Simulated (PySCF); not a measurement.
Gas-phase reaction: C3H8 + C3H4 (propyne) → 3 C2H4

Computed with PySCF and rigid-rotor harmonic-oscillator thermochemistry at 1 bar. 'Table' is the NASA 1993 thermochemical table (part measured, part estimated). † marks an energy on the PBE0/def2-TZVP geometry and frequencies; other levels use their own. 6-31G* has spherical d functions here. All species are closed-shell singlets. B3LYP is the form with VWN-RPA correlation. The harmonic model lacks anharmonicity and excited electronic states, which grow with temperature; levels with a mode under 35 cm⁻¹ are left out. Internal rotation in C3H8 is treated as a harmonic vibration of one conformer, which makes the entropy rough.

log10 K (1 bar standard state):

```csv
T (K),table,B3LYP/def2-TZVP†,HF/6-31G*,HF/def2-TZVP†,M06-2X/def2-TZVP†
500,-0.9,1.4,-0.2,2.2,-1.9
600,0.4,2.4,1.1,3.0,-0.4
1000,3.0,4.2,3.5,4.6,2.6
1200,3.6,4.7,4.1,5.0,3.3
1600,4.4,5.1,4.8,5.4,4.1
```
Ten kJ in ΔG° is worth 1.04 decades in K at 500 K and 0.33 at 1600 K.
